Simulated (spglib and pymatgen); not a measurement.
```cif
data_Br18Cs6Mo4
_chemical_formula_sum 'Cs6 Mo4 Br18'
_space_group_name_H-M_alt 'P63/mmc'
_space_group_IT_number 194
_space_group_name_Hall '-P 6c 2c'
_cell_length_a 7.73457
_cell_length_b 7.73457
_cell_length_c 18.77807
_cell_angle_alpha 90.000
_cell_angle_beta 90.000
_cell_angle_gamma 120.000
loop_
_atom_site_label
_atom_site_type_symbol
_atom_site_symmetry_multiplicity
_atom_site_Wyckoff_symbol
_atom_site_fract_x
_atom_site_fract_y
_atom_site_fract_z
_atom_site_occupancy
Cs1 Cs 4 f 0.33333 0.66667 0.06970 1
Cs2 Cs 2 b 0.00000 0.00000 0.25000 1
Mo1 Mo 4 f 0.66667 0.33333 0.17435 1
Br1 Br 12 k 0.35315 0.17657 0.09499 1
Br2 Br 6 h 0.50198 0.00396 0.25000 1
```

Q: Do the factor-group analysis of the Γ-point phonons.

A: Point group 6/mmm, 28 atoms in the primitive cell, 84 modes. Γ = 5A1g + 2A2g + 6B1g + B2g + 6E1g + 8E2g + A1u + 6A2u + 2B1u + 5B2u + 8E1u + 6E2u. Acoustic: A2u + E1u. IR active: 5A2u + 7E1u. Raman active: 5A1g + 6E1g + 8E2g. Silent: 2A2g + 6B1g + B2g + A1u + 2B1u + 5B2u + 6E2u. (Labels as in phonopy's character tables, standard setting.)

Q: Which tensor components does the point group allow?

A: Point group: 6/mmm
Centre of inversion: yes
Chiral (Sohncke) group: no
Spontaneous polarisation: forbidden
Dielectric tensor: 2 independent; non-zero ε11, ε22, ε33
Piezoelectric tensor: all zero
Elastic tensor: 5 independent; non-zero C11, C12, C13, C22, C23, C33, C44, C55, C66

(Cartesian frame: a along x, b in the xy plane; Voigt indices.)

The structure is the DFT-relaxed one (GGA, GGA+U or r2SCAN) of Materials Project entry mp-23015. By spglib and pymatgen, symprec 0.01 Å.
